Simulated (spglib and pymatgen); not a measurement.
## Li4NCl: one structure

```cif
data_Cl3Li12N3
_chemical_formula_sum 'Li12 N3 Cl3'
_space_group_name_H-M_alt 'R-3m :H'
_space_group_IT_number 166
_space_group_name_Hall '-R 3 2"'
_cell_length_a 3.62129
_cell_length_b 3.62129
_cell_length_c 19.57692
_cell_angle_alpha 90.000
_cell_angle_beta 90.000
_cell_angle_gamma 120.000
loop_
_atom_site_label
_atom_site_type_symbol
_atom_site_symmetry_multiplicity
_atom_site_Wyckoff_symbol
_atom_site_fract_x
_atom_site_fract_y
_atom_site_fract_z
_atom_site_occupancy
Li1 Li 6 c 0.00000 0.00000 0.09748 1
Li2 Li 6 c 0.00000 0.00000 0.34446 1
N1 N 3 a 0.00000 0.00000 0.00000 1
Cl1 Cl 3 b 0.00000 0.00000 0.50000 1
```

### Question
List the strongest reflections for Cu Kα radiation (λ = 1.54184 Å).

### Answer
Simulated powder pattern, Cu Kα, λ = 1.54184 Å (kinematic, ideal powder, no thermal factors, no anomalous dispersion; the 30 strongest lines at most, above 1 %, up to 2θ = 90°):

```
2θ (°)  d (Å)  I/Imax (%)          hkl
------  -----  ----------  -----------
13.57   6.526          19       (0003)
27.33   3.263          45       (0006)
28.83   3.097          17   (1 0 -1 1)
29.92   2.987         100   (0 1 -1 2)
33.95   2.641          33   (1 0 -1 4)
36.72   2.448          26   (0 1 -1 5)
43.35   2.087          17   (1 0 -1 7)
47.11   1.929          25   (0 1 -1 8)
50.40   1.811          38   (1 1 -2 0)
52.44   1.745         3.2   (1 1 -2 3)
55.32   1.661          13  (1 0 -1 10)
56.40   1.631         6.5   (0 0 0 12)
58.28   1.583          22   (1 1 -2 6)
59.10   1.563         2.0   (0 2 -2 1)
59.72   1.548         9.7   (2 0 -2 2)
62.16   1.493         3.5   (0 2 -2 4)
63.96   1.456         5.0   (2 0 -2 5)
68.62   1.368         4.3   (0 2 -2 7)
69.21   1.358         3.8  (1 0 -1 13)
71.45   1.320         6.0   (2 0 -2 8)
74.26   1.277         4.3  (0 1 -1 14)
78.09   1.224         4.3  (0 2 -2 10)
79.00   1.212          13  (1 1 -2 12)
81.32   1.183         1.8   (2 1 -3 1)
81.86   1.177         7.3   (1 2 -3 2)
84.01   1.152         2.9   (2 1 -3 4)
85.11   1.140         1.0  (1 0 -1 16)
85.61   1.134         4.7   (1 2 -3 5)
89.88   1.091         4.5   (2 1 -3 7)
```

Structure: Materials Project mp-29149, relaxed with DFT. (spglib and pymatgen; tolerance 0.01 Å.)
